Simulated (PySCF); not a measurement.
Ligand exchange on a metal centre used in film growth or etching (Ti Br-H). All species are isolated molecules in the gas phase.

Quantity: redistribution energy (mixed species minus the weighted end members), in kcal/mol.

Level 1: TPSSh-D3(BJ)/def2-TZVP // TPSS-D3(BJ)/def2-SVP (PySCF)
Level 2: B3LYP/3-21G // TPSS-D3(BJ)/def2-SVP (PySCF)
Level 3: SVWN5/6-31G* (LANL2DZ on Ti) // TPSS-D3(BJ)/def2-SVP (PySCF)
Level 4: frozen-core MP2/6-31G* (LANL2DZ on Ti) // TPSS-D3(BJ)/def2-SVP (PySCF)

```tsv
species	level 2	level 3	level 4
2 of 4 Br replaced by H: [Ti(Br)2(H)2]	-3.68	-5.27	-1.53
3 of 4 Br replaced by H: [Ti(Br)(H)3]	-1.45	-3.25	-0.48
1 of 4 Br replaced by H: [Ti(Br)3(H)]	-4.52	-5.92	-1.88
```

Q: What does level 1 give for each?

A: 
- 2 of 4 Br replaced by H: [Ti(Br)2(H)2]: -4.13
- 3 of 4 Br replaced by H: [Ti(Br)(H)3]: -2.41
- 1 of 4 Br replaced by H: [Ti(Br)3(H)]: -4.31
